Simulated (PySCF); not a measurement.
Gas-phase reaction: TeF6 + H2 ⇌ TeF4 + 2 HF

Computed with PySCF and rigid-rotor harmonic-oscillator thermochemistry at 1 bar. † marks an energy on the PBE0/def2-TZVP geometry and frequencies; other levels use their own. MP2 freezes the core. All species are closed-shell singlets. Te: scalar-relativistic def2 core potential, no spin-orbit coupling. MP2 isn't extrapolated to the basis-set limit; its ΔH°(298 K) is -127.2 kJ in def2-SVP and -119.4 kJ in def2-TZVPP. The harmonic model lacks anharmonicity and excited electronic states, which grow with temperature; levels with a mode under 35 cm⁻¹ are left out.

| level | ΔE electronic, kJ | ΔH°(298 K), kJ | ΔS°(298 K), J/K | ΔG°(800 K), kJ |
|---|---|---|---|---|
| BLYP/def2-TZVP† | -155 | -145 | 208 | -309 |
| MP2/def2-TZVPP† | -129 | -119 | 208 | -283 |
| PBE0/def2-QZVP† | -125 | -115 | 208 | -278 |
| PBE0/def2-TZVP | -119 | -109 | 208 | -273 |
| r2SCAN/def2-TZVP† | -82 | -72 | 208 | -235 |
ΔH° is lowest at BLYP/def2-TZVP† and highest at r2SCAN/def2-TZVP†. No reference value is set beside these.
